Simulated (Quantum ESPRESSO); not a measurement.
## Collinear magnetic orders of Dy3InN with Quantum ESPRESSO

Does Dy3InN prefer parallel or opposed moments, or none?

Program: Quantum ESPRESSO 7.5. Level of theory: PBE; plane waves with SSSP 1.3 efficiency PBE potentials, no spin-orbit coupling. Results are calculated unless marked as measured.

## Step 1: The starting structure

It takes space group Pm-3m (No. 221, cubic). The conventional cell has a = 4.786 Å, b = 4.786 Å, c = 4.786 Å, α = 90.00°, β = 90.00°, γ = 90.00°. Nearest to Dy lie 2 N at 2.39 Å. In has 12 Dy at 3.38 Å nearest. Nearest to N lie 6 Dy at 2.39 Å. Farther neighbours and most contacts between anions are not listed.

The cell comes from the Crystallography Open Database.

## Step 2: Run 1, typed as ferro +++

The signs are those of the starting moments on the seeded atoms, the atoms that are given a moment.

Contents of pw.in:

```
&CONTROL
  calculation = 'scf'
  prefix = 'pwscf'
  outdir = './tmp'
  pseudo_dir = './pseudo'
  disk_io = 'nowf'
  tprnfor = .true.
  tstress = .true.
/
&SYSTEM
  ibrav = 0
  nat = 5
  ntyp = 3
  ecutwfc = 60
  ecutrho = 600
  nbnd = 57
  occupations = 'smearing'
  smearing = 'fd'
  degauss = 0.00367493
  nspin = 2
  starting_magnetization(1) = 0.25
  starting_magnetization(2) = 0
  starting_magnetization(3) = 0
/
&ELECTRONS
  conv_thr = 1d-08
  electron_maxstep = 150
  mixing_beta = 0.3
/
ATOMIC_SPECIES
Dy    162.5000 Dy.paw.z_20.atompaw.wentzcovitch.v1.2.upf
In    114.8180 In.pbe-dn-rrkjus_psl.0.2.2.UPF
N      14.0070 N.pbe-n-radius_5.UPF
CELL_PARAMETERS angstrom
   4.7859000000    0.0000000000    0.0000000000
   0.0000000000    4.7859000000    0.0000000000
   0.0000000000    0.0000000000    4.7859000000
ATOMIC_POSITIONS crystal
Dy      0.5000000000    0.5000000000    0.0000000000
Dy      0.0000000000    0.5000000000    0.5000000000
Dy      0.5000000000    0.0000000000    0.5000000000
In      0.0000000000    0.0000000000    0.0000000000
N       0.5000000000    0.5000000000    0.5000000000
K_POINTS automatic
6 6 6 0 0 0
```

The run is started by

```sh
> OMP_NUM_THREADS=1 mpirun -n 4 pw.x -nk 4 -in pw.in > pw.out
```

The log of the run:

```text
Program PWSCF v.7.5 starts

     file Dy.paw.z_20.atompaw.wentzcovitch.v1.2.upf: wavefunction(s)  6S 0P 5D 0D 4F 0F renormalized
     file In.pbe-dn-rrkjus_psl.0.2.2.UPF: wavefunction(s)  5S renormalized
     Message from routine setup:
     using ibrav=0 with symmetry is DISCOURAGED, use correct ibrav instead

     K-points division:     npool     =       4
     Subspace diagonalization in iterative solution of the eigenvalue problem:

     G-vector sticks info
     --------------------
     sticks:   dense  smooth     PW     G-vecs:    dense   smooth      PW
     Sum        3909    1565    441               183731    46585    7153

     Using Slab Decomposition

     bravais-lattice index     =            0
     lattice parameter (alat)  =       9.0440  a.u.
     unit-cell volume          =     739.7542 (a.u.)^3
     number of atoms/cell      =            5
     number of atomic types    =            3
     number of electrons       =        78.00
     number of Kohn-Sham states=           57
     kinetic-energy cutoff     =      60.0000  Ry
     charge density cutoff     =     600.0000  Ry
     scf convergence threshold =      1.0E-08
     mixing beta               =       0.3000
     number of iterations used =            8  plain     mixing
     Exchange-correlation= PBE
                           (   1   4   3   4   0   0   0)

     celldm(1)=   9.044040  celldm(2)=   0.000000  celldm(3)=   0.000000
     celldm(4)=   0.000000  celldm(5)=   0.000000  celldm(6)=   0.000000

     crystal axes: (cart. coord. in units of alat)
               a(1) = (   1.000000   0.000000   0.000000 )
               a(2) = (   0.000000   1.000000   0.000000 )
               a(3) = (   0.000000   0.000000   1.000000 )

     reciprocal axes: (cart. coord. in units 2 pi/alat)
               b(1) = (  1.000000  0.000000  0.000000 )
               b(2) = (  0.000000  1.000000  0.000000 )
               b(3) = (  0.000000  0.000000  1.000000 )

     PseudoPot. # 1 for Dy read from file:
     Dy.paw.z_20.atompaw.wentzcovitch.v1.2.upf
     Pseudo is Projector augmented-wave + core cor, Zval = 20.0
     Generated using ATOMPAW code
     Shape of augmentation charge: BESSEL
     Using radial grid of 1112 points,  8 beta functions with:
                l(1) =   0
                l(2) =   0
                l(3) =   1
                l(4) =   1
                l(5) =   2
                l(6) =   2
                l(7) =   3
                l(8) =   3
     Q(r) pseudized with 0 coefficients

     PseudoPot. # 2 for In read from file:
     In.pbe-dn-rrkjus_psl.0.2.2.UPF
     Pseudo is Ultrasoft + core correction, Zval = 13.0
     Generated using "atomic" code by A. Dal Corso  v.5.0.99 svn rev. 10869
     Using radial grid of 1241 points,  6 beta functions with:
                l(1) =   0
                l(2) =   0
                l(3) =   1
                l(4) =   1
                l(5) =   2
                l(6) =   2
     Q(r) pseudized with 0 coefficients

     PseudoPot. # 3 for N  read from file:
     N.pbe-n-radius_5.UPF
     Pseudo is Ultrasoft + core correction, Zval =  5.0
     Generated using "atomic" code by A. Dal Corso  v.5.1
     Using radial grid of 1085 points,  4 beta functions with:
                l(1) =   0
                l(2) =   0
                l(3) =   1
                l(4) =   1
     Q(r) pseudized with 0 coefficients

     atomic species   valence    mass     pseudopotential
     Dy               20.00   162.50000     Dy( 1.00)
     In               13.00   114.81800     In( 1.00)
     N                 5.00    14.00700     N ( 1.00)

     Starting magnetic structure
     atomic species   magnetization
     Dy              0.250
     In              0.000
     N               0.000

     48 Sym. Ops., with inversion, found

   Cartesian axes

     site n.     atom                  positions (alat units)
         1        Dy     tau(   1) = (   0.5000000   0.5000000   0.0000000  )
         2        Dy     tau(   2) = (   0.0000000   0.5000000   0.5000000  )
         3        Dy     tau(   3) = (   0.5000000   0.0000000   0.5000000  )
         4        In     tau(   4) = (   0.0000000   0.0000000   0.0000000  )
         5        N      tau(   5) = (   0.5000000   0.5000000   0.5000000  )

     number of k points=    20  Fermi-Dirac smearing, width (Ry)=  0.0037
                       cart. coord. in units 2pi/alat
        k(    1) = (   0.0000000   0.0000000   0.0000000), wk =   0.0046296
        k(    2) = (   0.0000000   0.0000000   0.1666667), wk =   0.0277778
        k(    3) = (   0.0000000   0.0000000   0.3333333), wk =   0.0277778
        k(    4) = (   0.0000000   0.0000000  -0.5000000), wk =   0.0138889
        k(    5) = (   0.0000000   0.1666667   0.1666667), wk =   0.0555556
        [... 15 further k-points ...]

     Dense  grid:   183731 G-vectors     FFT dimensions: (  72,  72,  72)

     Smooth grid:    46585 G-vectors     FFT dimensions: (  45,  45,  45)

     Generating pointlists ...
     new r_m :   0.2063 (alat units)  1.8653 (a.u.) for type    1
     new r_m :   0.2917 (alat units)  2.6380 (a.u.) for type    2
     new r_m :   0.2063 (alat units)  1.8653 (a.u.) for type    3

     Initial potential from superposition of free atoms

     starting charge      77.9848, renormalised to      78.0000
     Starting wfcs are  109 randomized atomic wfcs
     Checking if some PAW data can be deallocated...

     Self-consistent Calculation

     iteration #  1     ecut=    60.00 Ry     beta= 0.30
     Davidson diagonalization with overlap
     ethr =  1.00E-02,  avg # of iterations =  2.2

     total energy              =   -2494.00565423 Ry
     estimated scf accuracy    <       5.16395741 Ry

     total magnetization       =    10.22 Bohr mag/cell
     absolute magnetization    =    10.31 Bohr mag/cell

     iteration #  2     ecut=    60.00 Ry     beta= 0.30
     Davidson diagonalization with overlap
     ethr =  6.62E-03,  avg # of iterations =  4.2

     total energy              =   -2492.59110637 Ry
     estimated scf accuracy    <      46.72739177 Ry

     total magnetization       =    13.31 Bohr mag/cell
     absolute magnetization    =    13.70 Bohr mag/cell

     iteration #  3     ecut=    60.00 Ry     beta= 0.30
     Davidson diagonalization with overlap
     ethr =  6.62E-03,  avg # of iterations =  2.4

     total energy              =   -2496.96295782 Ry
     estimated scf accuracy    <       0.47577670 Ry

     total magnetization       =    14.70 Bohr mag/cell
     absolute magnetization    =    14.83 Bohr mag/cell

     [... further iterations left out ...]

     iteration # 19     ecut=    60.00 Ry     beta= 0.30
     Davidson diagonalization with overlap
     ethr =  4.02E-10,  avg # of iterations =  2.6

     total energy              =   -2497.19301456 Ry
     estimated scf accuracy    <       0.00000007 Ry

     total magnetization       =    14.30 Bohr mag/cell
     absolute magnetization    =    14.33 Bohr mag/cell

     iteration # 20     ecut=    60.00 Ry     beta= 0.30
     Davidson diagonalization with overlap
     ethr =  8.66E-11,  avg # of iterations =  3.5

     total energy              =   -2497.19301482 Ry
     estimated scf accuracy    <       0.00000006 Ry

     total magnetization       =    14.30 Bohr mag/cell
     absolute magnetization    =    14.33 Bohr mag/cell

     iteration # 21     ecut=    60.00 Ry     beta= 0.30
     Davidson diagonalization with overlap
     ethr =  7.66E-11,  avg # of iterations =  3.7

     total energy              =   -2497.19301499 Ry
     estimated scf accuracy    <       0.00000002 Ry

     total magnetization       =    14.29 Bohr mag/cell
     absolute magnetization    =    14.33 Bohr mag/cell

     iteration # 22     ecut=    60.00 Ry     beta= 0.30
     Davidson diagonalization with overlap
     ethr =  2.62E-11,  avg # of iterations =  2.7

     Magnetic moment per site  (integrated on atomic sphere of radius R)
     atom   1 (R=0.206)  charge= 16.4063  magn=  4.6708
     atom   2 (R=0.206)  charge= 16.4063  magn=  4.6708
     atom   3 (R=0.206)  charge= 16.4063  magn=  4.6708
     atom   4 (R=0.292)  charge= 12.2079  magn=  0.0016
     atom   5 (R=0.206)  charge=  5.2163  magn= -0.0030

     End of self-consistent calculation

     [... lines left out ...]
     the Fermi energy is    14.0934 ev

!    total energy              =   -2497.19301495 Ry
     estimated scf accuracy    <          4.8E-09 Ry
     smearing contrib. (-TS)   =      -0.01477682 Ry
     internal energy E=F+TS    =   -2497.17823813 Ry

     The total energy is F=E-TS. E is the sum of the following terms:
     one-electron contribution =    -514.88853668 Ry
     hartree contribution      =     304.33967700 Ry
     xc contribution           =    -137.48010881 Ry
     ewald contribution        =    -710.27868362 Ry
     one-center paw contrib.   =   -1438.87058602 Ry

     total magnetization       =    14.29 Bohr mag/cell
     absolute magnetization    =    14.33 Bohr mag/cell

     convergence has been achieved in  22 iterations

     Forces acting on atoms (cartesian axes, Ry/au):

     atom    1 type  1   force =     0.00000000    0.00000000    0.00000000
     atom    2 type  1   force =     0.00000000    0.00000000    0.00000000
     atom    3 type  1   force =     0.00000000    0.00000000    0.00000000
     atom    4 type  2   force =     0.00000000    0.00000000    0.00000000
     atom    5 type  3   force =     0.00000000    0.00000000    0.00000000

     Total force =     0.000000     Total SCF correction =     0.000000

     Computing stress (Cartesian axis) and pressure

          total   stress  (Ry/bohr**3)                   (kbar)     P=       35.89
   0.00024395   0.00000000   0.00000000           35.89        0.00        0.00
   0.00000000   0.00024395   0.00000000            0.00       35.89        0.00
   0.00000000   0.00000000   0.00024395            0.00        0.00       35.89

=------------------------------------------------------------------------------=
   JOB DONE.
=------------------------------------------------------------------------------=
```

Wall time 4.3 min (4 MPI ranks of Arm Neoverse V1, shared host); peak memory 2.5 GiB.

Spin moment in the atom's sphere by atom:

```csv
atom,spin moment in the atom's sphere (μB)
Dy1,4.67
Dy2,4.67
Dy3,4.67
In4,0.00
N5,0.00
```

This step gave:

```yaml
smearing_term_ts: 0.2010 eV
pressure: 3.589 GPa
magnetization: 14.29 μB
absolute_magnetization: 14.33 μB
final_state: ferromagnetic
```

Spin density in the ac plane at fractional y = 0.500, with atoms of Dy and N within 0.2 Å of it.

Values in e/Å³, 14 rows by 14 columns, each cell a mean:
```
0.0 0.0 0.0 0.0 0.1 1.3 4.1 5.3 2.9 0.6 0.0 0.0 0.0 0.0
0.0 0.0 0.0 0.0 0.0 0.4 1.3 1.5 0.9 0.2 0.0 0.0 0.0 0.0
0.0 0.0 0.0 0.0 0.0 0.0 0.1 0.1 0.1 0.0 0.0 0.0 0.0 0.0
0.0 0.0 0.0 0.0 0.0 0.0 0.0 0.0 0.0 0.0 0.0 0.0 0.0 0.0
0.8 0.4 0.1 0.0 0.0 0.0 0.0 0.0 0.0 0.0 0.0 0.0 0.2 0.6
3.9 2.1 0.4 0.0 0.0 0.0 0.0 0.0 0.0 0.0 0.0 0.1 0.9 2.9
7.0 3.7 0.6 0.0 0.0 0.0 0.0 0.0 0.0 0.0 0.0 0.1 1.5 5.3
5.4 2.9 0.5 0.0 0.0 0.0 0.0 0.0 0.0 0.0 0.0 0.1 1.3 4.1
1.8 0.9 0.2 0.0 0.0 0.0 0.0 0.0 0.0 0.0 0.0 0.0 0.4 1.3
0.1 0.1 0.0 0.0 0.0 0.0 0.0 0.0 0.0 0.0 0.0 0.0 0.0 0.1
0.0 0.0 0.0 0.0 0.0 0.0 0.0 0.0 0.0 0.0 0.0 0.0 0.0 0.0
0.0 0.0 0.0 0.0 0.0 0.2 0.5 0.6 0.4 0.1 0.0 0.0 0.0 0.0
0.0 0.0 0.0 0.0 0.1 0.9 2.9 3.7 2.1 0.4 0.0 0.0 0.0 0.0
0.0 0.0 0.0 0.0 0.1 1.8 5.4 7.0 3.9 0.8 0.0 0.0 0.0 0.0
```
Columns run along a (4.8 Å), rows up along c (4.8 Å). Atoms in or near the plane, at fractional coordinates: Dy at (0.50, 0.00), Dy at (0.00, 0.50), N at (0.50, 0.50).

Valence density in the ac plane at fractional y = 0.500, with atoms of Dy and N within 0.2 Å of it. It is the smooth field of the valence electrons, not physical close to the nuclei.

Ten even steps from '0' (0 e/Å³) to '9' (17 e/Å³), each cell a mean:
```
00000268410000
00000023100000
00000000000000
00000000000000
10000000000001
63000011000014
96100011100038
84100011100026
31000000000002
00000000000000
00000000000000
00000011000000
00000146300000
00000389610000
```
Columns run along a (4.8 Å), rows up along c (4.8 Å). Atoms in or near the plane, at fractional coordinates: Dy at (0.50, 0.00), Dy at (0.00, 0.50), N at (0.50, 0.50).

## Step 3: Run 2 (ferri ++−)

Contents of pw.in:

```
&CONTROL
  calculation = 'scf'
  prefix = 'pwscf'
  outdir = './tmp'
  pseudo_dir = './pseudo'
  disk_io = 'nowf'
  tprnfor = .true.
  tstress = .true.
/
&SYSTEM
  ibrav = 0
  nat = 5
  ntyp = 4
  ecutwfc = 60
  ecutrho = 600
  nbnd = 52
  occupations = 'smearing'
  smearing = 'fd'
  degauss = 0.00367493
  nspin = 2
  starting_magnetization(1) = 0.25
  starting_magnetization(2) = -0.25
  starting_magnetization(3) = 0
  starting_magnetization(4) = 0
/
&ELECTRONS
  conv_thr = 1d-08
  electron_maxstep = 150
  mixing_beta = 0.3
/
ATOMIC_SPECIES
Dy1   162.5000 Dy.paw.z_20.atompaw.wentzcovitch.v1.2.upf
Dy2   162.5000 Dy.paw.z_20.atompaw.wentzcovitch.v1.2.upf
In    114.8180 In.pbe-dn-rrkjus_psl.0.2.2.UPF
N      14.0070 N.pbe-n-radius_5.UPF
CELL_PARAMETERS angstrom
   4.7859000000    0.0000000000    0.0000000000
   0.0000000000    4.7859000000    0.0000000000
   0.0000000000    0.0000000000    4.7859000000
ATOMIC_POSITIONS crystal
Dy1     0.5000000000    0.5000000000    0.0000000000
Dy1     0.0000000000    0.5000000000    0.5000000000
Dy2     0.5000000000    0.0000000000    0.5000000000
In      0.0000000000    0.0000000000    0.0000000000
N       0.5000000000    0.5000000000    0.5000000000
K_POINTS automatic
6 6 6 0 0 0
```

The log of the run:

```text
     [... lines left out ...]
Program PWSCF v.7.5 starts
     [... lines left out ...]
     number of atoms/cell      =            5
     [... lines left out ...]
     number of electrons       =        78.00
     number of Kohn-Sham states=           52
     kinetic-energy cutoff     =      60.0000  Ry
     charge density cutoff     =     600.0000  Ry
     scf convergence threshold =      1.0E-08
     [... lines left out ...]
     16 Sym. Ops., with inversion, found
     [... lines left out ...]
     number of k points=    40  Fermi-Dirac smearing, width (Ry)=  0.0037
     [... lines left out ...]
     iteration #150     ecut=    60.00 Ry     beta= 0.30
     [... lines left out ...]
     estimated scf accuracy    <       0.09394552 Ry
     total magnetization       =     9.89 Bohr mag/cell
     absolute magnetization    =    10.31 Bohr mag/cell
     [... lines left out ...]
     convergence NOT achieved after 150 iterations: stopping
[key lines of the parts left out:]
total energy              =   -2496.98726269 Ry
```

Wall time 39 min (4 MPI ranks); peak memory 2.7 GiB.

Residual by cycle:

cycle, log10 residual and a bar from the least value:
```
        1        2.3 ########################
       15        3.2 ##############################
       28        2.4 #########################
       42        2.4 #########################
       55        2.0 ######################
       69        0.2 ##########
       82        2.0 ######################
       96       -0.2 #######
      109       -0.4 #####
      123       -1.2 
      136       -0.5 #####
      150        0.1 #########
```

No converged result was reached; the numbers in the log don't describe the system.

After 150 cycles the residual stands at 1.3, against 42 at cycle 76 and a least value of 0.0088. The cap of 150 cycles in the input ended the loop.

## Step 4: Run 3, typed as no spin polarisation

Contents of pw.in:

```
&CONTROL
  calculation = 'scf'
  prefix = 'pwscf'
  outdir = './tmp'
  pseudo_dir = './pseudo'
  disk_io = 'nowf'
  tprnfor = .true.
  tstress = .true.
/
&SYSTEM
  ibrav = 0
  nat = 5
  ntyp = 3
  ecutwfc = 60
  ecutrho = 600
  nbnd = 50
  occupations = 'smearing'
  smearing = 'fd'
  degauss = 0.00367493
/
&ELECTRONS
  conv_thr = 1d-08
  electron_maxstep = 150
  mixing_beta = 0.3
/
ATOMIC_SPECIES
Dy    162.5000 Dy.paw.z_20.atompaw.wentzcovitch.v1.2.upf
In    114.8180 In.pbe-dn-rrkjus_psl.0.2.2.UPF
N      14.0070 N.pbe-n-radius_5.UPF
CELL_PARAMETERS angstrom
   4.7859000000    0.0000000000    0.0000000000
   0.0000000000    4.7859000000    0.0000000000
   0.0000000000    0.0000000000    4.7859000000
ATOMIC_POSITIONS crystal
Dy      0.5000000000    0.5000000000    0.0000000000
Dy      0.0000000000    0.5000000000    0.5000000000
Dy      0.5000000000    0.0000000000    0.5000000000
In      0.0000000000    0.0000000000    0.0000000000
N       0.5000000000    0.5000000000    0.5000000000
K_POINTS automatic
6 6 6 0 0 0
```

The log of the run:

```text
     [... lines left out ...]
Program PWSCF v.7.5 starts
     [... lines left out ...]
     number of atoms/cell      =            5
     [... lines left out ...]
     number of electrons       =        78.00
     number of Kohn-Sham states=           50
     kinetic-energy cutoff     =      60.0000  Ry
     charge density cutoff     =     600.0000  Ry
     scf convergence threshold =      1.0E-08
     [... lines left out ...]
     48 Sym. Ops., with inversion, found
     [... lines left out ...]
     number of k points=    20  Fermi-Dirac smearing, width (Ry)=  0.0037
     [... lines left out ...]
     iteration # 21     ecut=    60.00 Ry     beta= 0.30
     [... lines left out ...]
     the Fermi energy is    13.7762 ev
!    total energy              =   -2496.35816413 Ry
     estimated scf accuracy    <          4.1E-09 Ry
     smearing contrib. (-TS)   =      -0.05140002 Ry
     [... lines left out ...]
     convergence has been achieved in  21 iterations
     [... lines left out ...]
     Total force =     0.000000     Total SCF correction =     0.000000
     [... lines left out ...]
          total   stress  (Ry/bohr**3)                   (kbar)     P=       14.39
     [... lines left out ...]
```

Elapsed: 2.1 min, on 4 MPI ranks; peak memory 2.3 GiB.

Numbers from this step:

| Property | Result |
| --- | --- |
| smearing term TS | 0.6993 eV |
| pressure | 1.439 GPa |
| final state | non-magnetic (no spin polarisation) |

## Step 5: The states side by side

An order is kept where moments of 0.15 μB or more survive with the typed signs; meshes match where a doubled cell samples the same k points as the first cell.

Orders:

```csv
start,final state,typed order kept,energy over the lowest (meV a seeded atom),largest site moment (μB),net moment (μB a cell of the first run),mesh matched,CPU time (s)
ferro +++,ferromagnetic,yes,0,4.671,14.29,yes,1028
no spin polarisation,non-magnetic,-,3786,0,0,yes,508.8
```

## Step 6: Outcome

```json
{
  "state of the parallel start": "ferromagnetic (from ferro +++)",
  "largest site moment": "4.67 μB",
  "state without moments": "3786 meV a seeded atom higher"
}
```

**Reading.** No opposed start converged, so the orders are not ranked. Open 4f shells have many stationary orbital fillings, so the state need not be the lowest, and spin-only moments miss the orbital part. Without a U the 4f states are treated as itinerant, which they seldom are.

[Logs and program files are shortened in this print: banners, set-up blocks, solver, clock and traceback lines can be left out without a mark of their own.]

[Logs are printed without paths, hosts, clocks, repeated set-up lines and the standing remarks that a program may print on its own settings, such as how far it seeks lower states.]

[Hosts, paths, dates, database ids (printed as entryN), source tags and the programs' standing remarks are cut or masked in the printed files.]

[Where a cell is said to come from a database of computed structures, the database is the Materials Project.]
